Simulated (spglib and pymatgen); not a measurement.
```
PbBrF
1.0
    4.18506     0.00000     0.00000
    0.00000     4.18506     0.00000
    0.00000     0.00000     7.66234
Pb Br F
2 2 2
Cartesian
  0.00000   2.09253   6.20190
  2.09253   0.00000   1.46044
  2.09253   0.00000   5.00144
  0.00000   2.09253   2.66090
  2.09253   2.09253   0.00000
  0.00000   0.00000   0.00000
```

Task: Compute the reciprocal basis b1, b2, b3 (a_i·b_j = 2π δ_ij).

Result: rows in 1/Å:
```
1.5013  0.0000  0.0000
0.0000  1.5013  0.0000
0.0000  0.0000  0.8200
```

Zone volume 1.848 Å⁻³.

Task: How many irreducible k-points remain of a Γ-centred 12×12×6 mesh, with time reversal?

Result: 112 of 864.

The structure is the DFT-relaxed one (GGA, GGA+U or r2SCAN) of Materials Project entry mp-23008. Worked out with spglib and pymatgen to 0.01 Å.
